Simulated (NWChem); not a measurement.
C5H5F; SMILES C#C/C(C)=C/F

Results from NWChem. All runs use the structure optimised with B3LYP/6-31G* (spherical d). Level: PBE/def2-SVP with SMD (1 M gas to 1 M solution), gas-phase geometry.

```tsv
solvent	dielectric constant	solvation free energy (kcal/mol)	cavity-dispersion-structure term (kcal/mol)	dipole in solution (D)
water	78.4	1.3	5.5	0.54
chlorobenzene	5.70	-3.6	-0.1	0.54
ethyl acetate	5.99	-2.8	0.7	0.54
tetrahydrofuran	7.43	-2.6	1.1	0.54
chloroform	4.71	-3.5	-0.2	0.54
dimethyl sulfoxide	46.8	-1.1	3.1	0.54
toluene	2.37	-2.6	-0.3	0.54
```
